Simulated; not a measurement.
How far to go with shifted k-point meshes: Ba2CuBrO2 (R3m, 6 atoms in the cell)

```yaml
crystal:
  lattice:
    - [2.16142, 1.24790, 9.81788]
    - [-2.16142, 1.24790, 9.81788]
    - [0.00000, -2.49580, 9.81788]
  atoms:
    - { symbol: Ba, position: [0.25325, 0.25325, 0.25325] }
    - { symbol: Ba, position: [0.74845, 0.74845, 0.74845] }
    - { symbol: Cu, position: [0.50000, 0.50000, 0.50000] }
    - { symbol: Br, position: [0.00000, 0.00000, 0.00000] }
    - { symbol: O, position: [0.56118, 0.56118, 0.56118] }
    - { symbol: O, position: [0.43882, 0.43882, 0.43882] }
```

Method of the run: PBEsol, default PAW files made with PBE (plane waves).

Base settings: basis.ecutwfc = 420 eV; kpoints.mp_grid.grid = 7 7 7; hamiltonian.xc = pbesol; hamiltonian.pseudopotentials = {kind: paw} (the program's default PAW files); scf.occupations.method = fixed.

In this ladder: kpoints.mp_grid.shift = 0.5 0.5 0.5.

Shifted meshes do not hold Γ, so a gap read on them misses any band edge there.

Only quantities that move along the ladder and can be compared are tabulated.

The count of work is k-points × plane waves × bands × iterations; it is no time. Core times come from one kind of shared machine, to one figure; runs under 30 s give none.

The starting cell comes from a database of computed structures (which also holds hypothetical and non-ambient phases and stackings), without a prior relaxation at this level. Its lattice was rescaled by up to half a per cent. One atom was moved a little off its site on purpose. The program's pressure includes its estimate of the finite-basis (Pulay) stress.

```tsv
kpoints.mp_grid.grid	free energy less the last step's (meV/atom)	pressure (GPa)	largest difference of a force vector from the last step's (eV/Å)	gap on the mesh (eV)	count of work / last	core time / last (rough)
2 2 2	39.67	-1.67	0.214	2.269	0.0030	–
3 3 3	0.74	-2.31	0.013	2.314	0.0090	–
4 4 4	0.26	-2.30	0.001	2.232	0.015	–
5 5 5	0.02	-2.30	0.000	2.226	0.028	–
6 6 6	0.00	-2.30	0.000	2.203	0.042	–
7 7 7	0.00	-2.30	0.000	2.207	0.066	–
8 8 8	0.00	-2.30	0.000	2.193	0.090	0.09
9 9 9	0.01	-2.30	0.000	2.200	0.13	0.1
10 10 10	0.00	-2.30	0.000	2.188	0.16	0.2
12 12 12	0.00	-2.30	0.000	2.186	0.27	0.3
13 13 13	0.00	-2.30	0.000	2.190	0.34	0.3
14 14 14	0.00	-2.30	0.000	2.184	0.42	0.4
16 16 16	0.00	-2.30	0.000	2.183	0.61	0.6
17 17 17	0.00	-2.30	0.000	2.185	0.73	0.7
19 19 19	0.00	-2.30	0.000	2.184	1.0	1
```

Coarsest kpoints.mp_grid.grid that holds the pressure within 0.5 GPa of the last step, with all finer ones: 3 3 3, at 0.0090 of the last step's count of work; the step before is off by 0.63 GPa.

Coarsest kpoints.mp_grid.grid that holds the forces within 0.02 eV/Å of the last step, with all finer ones: 3 3 3, at 0.0090 of the last step's count of work; the step before is off by 0.21 eV/Å.

The gap on the mesh jumps up and down from mesh to mesh; it is no smooth measure of convergence.

Keys are those of the program.
